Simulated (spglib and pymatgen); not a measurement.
```cif
data_O4Yb4
_chemical_formula_sum 'Yb4 O4'
_space_group_name_H-M_alt 'Fm-3m'
_space_group_IT_number 225
_space_group_name_Hall '-F 4 2 3'
_cell_length_a 4.74906
_cell_length_b 4.74906
_cell_length_c 4.74906
_cell_angle_alpha 90.000
_cell_angle_beta 90.000
_cell_angle_gamma 90.000
loop_
_atom_site_label
_atom_site_type_symbol
_atom_site_symmetry_multiplicity
_atom_site_Wyckoff_symbol
_atom_site_fract_x
_atom_site_fract_y
_atom_site_fract_z
_atom_site_occupancy
Yb1 Yb 4 a 0.00000 0.00000 0.00000 1
O1 O 4 b 0.50000 0.50000 0.50000 1
```

Q: Decompose the zone-centre vibrations into irreducible representations and say which are IR or Raman active.

A: Point group m-3m, 2 atoms in the primitive cell, 6 modes. Γ = 2T1u. Acoustic: T1u. IR active: T1u. Raman active: none. Silent: none. (Labels as in phonopy's character tables, standard setting.)

Coordinates from mp-1216 of the Materials Project (computed, not measured). (spglib and pymatgen; tolerance 0.01 Å.)
